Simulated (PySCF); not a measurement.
BCl2H3O2Si, SMILES OB(O)[SiH](Cl)Cl. Atoms are numbered in the order given.

```xyz
9

Si    -0.4013    -0.5100     0.2856
Cl    -0.8171     1.1330     1.5334
Cl    -1.6097    -0.3881    -1.4020
B      1.5544    -0.2661    -0.1991
O      2.2095     0.8588     0.1851
O      2.1842    -1.2248    -0.9167
H     -0.8069    -1.7297     1.0278
H      1.6527     1.4619     0.7002
H      3.1060    -0.9964    -1.1125
```

Coordinates come from a B3LYP-D3(BJ)/def2-SVP optimisation. This is a generated structure with no PubChem entry under its InChIKey; it may be hypothetical. One conformer was computed; it need not be the lowest.

These are CAM-B3LYP/def2-TZVP (PySCF) values and carry that method's errors.

ESP charges are fitted to the potential on shells at 1.4 to 2.0 van der Waals radii. Atomic charges (e):

| atom | Mulliken | Löwdin | IAO | meta-Löwdin | ESP fit |
|---|---|---|---|---|---|
| Si1 | 0.36 | ___ | 0.83 | 0.73 | 0.04 |
| Cl2 | -0.26 | ___ | -0.34 | -0.33 | -0.15 |
| Cl3 | -0.22 | ___ | -0.31 | -0.29 | -0.10 |
| B4 | 0.22 | -1.02 | 0.29 | 0.27 | 0.58 |
| O5 | -0.37 | ___ | -0.55 | -0.51 | -0.65 |
| O6 | -0.38 | ___ | -0.54 | -0.51 | -0.64 |
| H7 | -0.02 | -0.02 | -0.12 | -0.08 | 0.05 |
| H8 | 0.33 | 0.21 | 0.38 | 0.36 | 0.41 |
| H9 | 0.33 | 0.22 | 0.37 | 0.35 | 0.45 |

What belongs in the gaps? (Estimate from the structure and the level; the computed values follow.)


- Si1, Löwdin: -0.18
- Cl2, Löwdin: 0.19
- Cl3, Löwdin: 0.22
- O5, Löwdin: 0.19
- O6, Löwdin: 0.20

Give the Mayer and Wiberg (Löwdin basis) orders of the bonds. (Estimate from the structure and the level; the computed values follow.)


```json
[
 {"bond": "Si1–Cl2", "Mayer": "1.09", "Wiberg": "1.69"},
 {"bond": "Si1–Cl3", "Mayer": "1.15", "Wiberg": "1.79"},
 {"bond": "Si1–B4", "Mayer": "0.88", "Wiberg": "1.03"},
 {"bond": "B4–O5", "Mayer": "1.34", "Wiberg": "2.04"},
 {"bond": "B4–O6", "Mayer": "1.36", "Wiberg": "2.05"},
 {"bond": "Si1–H7", "Mayer": "0.93", "Wiberg": "0.92"},
 {"bond": "O5–H8", "Mayer": "0.86", "Wiberg": "0.92"},
 {"bond": "O6–H9", "Mayer": "0.86", "Wiberg": "0.93"}
]
```
